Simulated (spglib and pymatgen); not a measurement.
```cif
data_Ba12Mn9O36Pr3
_chemical_formula_sum 'Ba12 Pr3 Mn9 O36'
_space_group_name_H-M_alt 'R-3m :H'
_space_group_IT_number 166
_space_group_name_Hall '-R 3 2"'
_cell_length_a 5.91560
_cell_length_b 5.91560
_cell_length_c 29.95329
_cell_angle_alpha 90.000
_cell_angle_beta 90.000
_cell_angle_gamma 120.000
loop_
_atom_site_label
_atom_site_type_symbol
_atom_site_symmetry_multiplicity
_atom_site_Wyckoff_symbol
_atom_site_fract_x
_atom_site_fract_y
_atom_site_fract_z
_atom_site_occupancy
Ba1 Ba 6 c 0.00000 0.00000 0.27771 1
Ba2 Ba 6 c 0.00000 0.00000 0.13058 1
Pr1 Pr 3 a 0.00000 0.00000 0.00000 1
Mn1 Mn 6 c 0.00000 0.00000 0.41404 1
Mn2 Mn 3 b 0.00000 0.00000 0.50000 1
O1 O 18 h 0.04021 0.52010 0.12599 1
O2 O 18 h 0.17880 0.35760 0.04792 1
```

**Question.** Do the factor-group analysis of the Γ-point phonons.

**Answer.** Point group -3m, 20 atoms in the primitive cell, 60 modes. Γ = 7A1g + 2A2g + 9Eg + 2A1u + 9A2u + 11Eu. Acoustic: A2u + Eu. IR active: 8A2u + 10Eu. Raman active: 7A1g + 9Eg. Silent: 2A2g + 2A1u. (Labels as in phonopy's character tables, standard setting.)

Coordinates from mp-556632 of the Materials Project (computed, not measured). By spglib and pymatgen, symprec 0.01 Å.
